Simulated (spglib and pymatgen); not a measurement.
Li$_{7}$Ge$_{2}$: a form to analyse

Space group Cmmm (No. 65); a = 9.1136 Å, b = 13.0723 Å, c = 4.4576 Å, α = 90.00°, β = 90.00°, γ = 90.00°

```
atom  site  symmetry       x       y       z
----  ----  --------  ------  ------  ------
Li      8q       ..m  0.1577  0.3417  0.5000
Li      2a       mmm  0.0000  0.0000  0.0000
Li      2c       mmm  0.0000  0.5000  0.5000
Li      4g       2mm  0.3397  0.0000  0.0000
Li      4j       m2m  0.5000  0.3269  0.5000
Li      8p       ..m  0.1846  0.1607  0.0000
Ge      4h       2mm  0.3458  0.5000  0.5000
Ge      4i       m2m  0.0000  0.3201  0.0000
```

Task: List the strongest reflections for Fe Kα radiation (λ = 1.93735 Å).

Result: Simulated powder pattern, Fe Kα, λ = 1.93735 Å (kinematic, ideal powder, no thermal factors, no anomalous dispersion; the 30 strongest lines at most, above 1 %, up to 2θ = 90°):

```
2θ (°)  I/Imax (%)    hkl
------  ----------  -----
17.05          9.1  (020)
24.55           12  (200)
28.53           96  (130)
29.31           72  (111)
30.04           35  (220)
30.50           90  (021)
34.48          7.8  (040)
35.40           39  (201)
38.22           36  (310)
38.36          5.9  (131)
43.13           18  (041)
46.27          6.5  (311)
51.52           29  (002)
52.53           32  (151)
52.80           24  (060)
52.89          100  (331)
53.52           15  (420)
57.04           20  (401)
58.53           18  (350)
59.95           25  (132)
60.80           10  (222)
65.18           11  (261)
65.93           15  (312)
76.89           17  (062)
77.48           11  (422)
78.31          9.6  (081)
79.25          7.6  (600)
81.45           13  (461)
81.70           15  (352)
87.24          9.1  (621)
```

The structure is the DFT-relaxed one (GGA, GGA+U or r2SCAN) of Materials Project entry mp-29630. Analysis: spglib and pymatgen, 0.01 Å.
